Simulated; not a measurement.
Related cells compared by their volume per atom.

Cell A: TiNi (CsCl type, Pm-3m), 2 atoms in the cell; spin state with PBE: no moments, k-point mesh 16×16×16 on the run's own vectors.
```
NiTi
1.0
    3.01231     0.00000     0.00000
    0.00000     3.01231     0.00000
    0.00000     0.00000     3.01231
Ti Ni
1 1
Direct
  0.50000   0.50000   0.50000
  0.00000   0.00000   0.00000
```

Cell B: TiNi (P-3), 18 atoms in the cell; this is a cell whose start was taken from, or built on, an entry of a structure database, and that this text hasn't matched to a measured one; spin state with PBE: no moments, k-point mesh 9×8×8 on the run's own vectors.
```
NiTi
1.0
    0.00000     0.00000     5.33126
    7.29553     0.00000     0.00000
   -3.64777     6.31812     0.00000
Ti Ni
9 9
Cartesian
  0.00000   0.00000   0.00000
  0.00000   4.21208   0.23613
  3.64777   2.10604   5.09512
 -1.18868   6.23938   1.84394
  4.83645   0.07873   3.48732
 -1.16136   2.16899   1.84394
  4.80912   4.14912   3.48732
  2.35004   4.22786   1.84394
  1.29772   2.09026   3.48732
  0.00000   0.00000   2.66563
  0.00000   4.21208   3.12929
  3.64777   2.10604   2.20197
 -1.25964   6.14882   4.58239
  4.90740   0.16930   0.74886
 -1.04745   2.15283   4.58239
  4.69521   4.16529   0.74886
  2.30708   4.33458   4.58239
  1.34068   1.98353   0.74886
```

Cell C: TiNi (P2₁/m), 4 atoms in the cell; this is a cell whose start was taken from, or built on, an entry of a structure database, and that this text hasn't matched to a measured one; spin state with PBE: no moments, k-point mesh 18×12×10 on the run's own vectors.
```
NiTi
1.0
    2.93660     0.00000     0.00158
    0.00000     4.02209     0.00000
   -1.28477     0.00000     4.69113
Ti Ni
2 2
Cartesian
  0.84617   3.01656   3.68977
  0.80566   1.00552   1.00294
  2.28851   3.01656   1.55136
 -0.63668   1.00552   3.14135
```

Cell D: TiNi (Cmcm), 4 atoms in the cell; this is a cell whose start was taken from, or built on, an entry of a structure database, and that this text hasn't matched to a measured one; spin state with PBE: no moments, k-point mesh 16×12×16 on the run's own vectors.
```
NiTi
1.0
    2.93709     0.00000     0.00000
    0.00000     0.00000    -4.01781
   -1.46854     4.69721     0.00000
Ti Ni
2 2
Direct
  0.35672   0.75000   0.71345
  0.64328   0.25000   0.28655
  0.08474   0.75000   0.16948
  0.91526   0.25000   0.83052
```

Plane-wave PAW calculations with the program, its default PAW set. Each column's cells are at rest at that level. Cells are local rest points, mostly with their start's symmetry. Larger cells are relaxed on a coarser mesh till forces fall under 0.03 eV/Å, which some starts already meet. The meshes named are those of the closing points.

Values (Å³):

```json
[
 {"system": "A", "PBE": "13.67"},
 {"system": "B", "PBE": "13.65"},
 {"system": "C", "PBE": "13.85"},
 {"system": "D", "PBE": "13.86"}
]
```

With PBE the value is lowest for B and highest for D.
